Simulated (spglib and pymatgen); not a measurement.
Ho₃(GaNi₃)₂ in Im-3m

Space group Im-3m (No. 229); a = 8.8598 Å, b = 8.8598 Å, c = 8.8598 Å, α = 90.00°, β = 90.00°, γ = 90.00°

| atom | site | symmetry | x | y | z |
|---|---|---|---|---|---|
| Ho | 12e | 4m.m | 0.0000 | 0.0000 | 0.2902 |
| Ga | 8c | .-3m | 0.2500 | 0.2500 | 0.2500 |
| Ni | 24h | m.m2 | 0.0000 | 0.3391 | 0.3391 |

Expand the sites to the full conventional cell.

44 atoms, in fractional coordinates:

```json
[
 {"atom": "Ho", "x": "0.0000", "y": "0.0000", "z": "0.2902"},
 {"atom": "Ho", "x": "0.0000", "y": "0.0000", "z": "0.7098"},
 {"atom": "Ho", "x": "0.0000", "y": "0.2902", "z": "0.0000"},
 {"atom": "Ho", "x": "0.0000", "y": "0.7098", "z": "0.0000"},
 {"atom": "Ho", "x": "0.2098", "y": "0.5000", "z": "0.5000"},
 {"atom": "Ho", "x": "0.2902", "y": "0.0000", "z": "0.0000"},
 {"atom": "Ho", "x": "0.5000", "y": "0.2098", "z": "0.5000"},
 {"atom": "Ho", "x": "0.5000", "y": "0.5000", "z": "0.2098"},
 {"atom": "Ho", "x": "0.5000", "y": "0.5000", "z": "0.7902"},
 {"atom": "Ho", "x": "0.5000", "y": "0.7902", "z": "0.5000"},
 {"atom": "Ho", "x": "0.7098", "y": "0.0000", "z": "0.0000"},
 {"atom": "Ho", "x": "0.7902", "y": "0.5000", "z": "0.5000"},
 {"atom": "Ga", "x": "0.2500", "y": "0.2500", "z": "0.2500"},
 {"atom": "Ga", "x": "0.2500", "y": "0.2500", "z": "0.7500"},
 {"atom": "Ga", "x": "0.2500", "y": "0.7500", "z": "0.2500"},
 {"atom": "Ga", "x": "0.2500", "y": "0.7500", "z": "0.7500"},
 {"atom": "Ga", "x": "0.7500", "y": "0.2500", "z": "0.2500"},
 {"atom": "Ga", "x": "0.7500", "y": "0.2500", "z": "0.7500"},
 {"atom": "Ga", "x": "0.7500", "y": "0.7500", "z": "0.2500"},
 {"atom": "Ga", "x": "0.7500", "y": "0.7500", "z": "0.7500"},
 {"atom": "Ni", "x": "0.0000", "y": "0.3391", "z": "0.3391"},
 {"atom": "Ni", "x": "0.0000", "y": "0.3391", "z": "0.6609"},
 {"atom": "Ni", "x": "0.0000", "y": "0.6609", "z": "0.3391"},
 {"atom": "Ni", "x": "0.0000", "y": "0.6609", "z": "0.6609"},
 {"atom": "Ni", "x": "0.1609", "y": "0.1609", "z": "0.5000"},
 {"atom": "Ni", "x": "0.1609", "y": "0.5000", "z": "0.1609"},
 {"atom": "Ni", "x": "0.1609", "y": "0.5000", "z": "0.8391"},
 {"atom": "Ni", "x": "0.1609", "y": "0.8391", "z": "0.5000"},
 {"atom": "Ni", "x": "0.3391", "y": "0.0000", "z": "0.3391"},
 {"atom": "Ni", "x": "0.3391", "y": "0.0000", "z": "0.6609"},
 {"atom": "Ni", "x": "0.3391", "y": "0.3391", "z": "0.0000"},
 {"atom": "Ni", "x": "0.3391", "y": "0.6609", "z": "0.0000"},
 {"atom": "Ni", "x": "0.5000", "y": "0.1609", "z": "0.1609"},
 {"atom": "Ni", "x": "0.5000", "y": "0.1609", "z": "0.8391"},
 {"atom": "Ni", "x": "0.5000", "y": "0.8391", "z": "0.1609"},
 {"atom": "Ni", "x": "0.5000", "y": "0.8391", "z": "0.8391"},
 {"atom": "Ni", "x": "0.6609", "y": "0.0000", "z": "0.3391"},
 {"atom": "Ni", "x": "0.6609", "y": "0.0000", "z": "0.6609"},
 {"atom": "Ni", "x": "0.6609", "y": "0.3391", "z": "0.0000"},
 {"atom": "Ni", "x": "0.6609", "y": "0.6609", "z": "0.0000"},
 {"atom": "Ni", "x": "0.8391", "y": "0.1609", "z": "0.5000"},
 {"atom": "Ni", "x": "0.8391", "y": "0.5000", "z": "0.1609"},
 {"atom": "Ni", "x": "0.8391", "y": "0.5000", "z": "0.8391"},
 {"atom": "Ni", "x": "0.8391", "y": "0.8391", "z": "0.5000"}
]
```

Structure: Materials Project mp-1191722, relaxed with DFT. (spglib and pymatgen; tolerance 0.01 Å.)
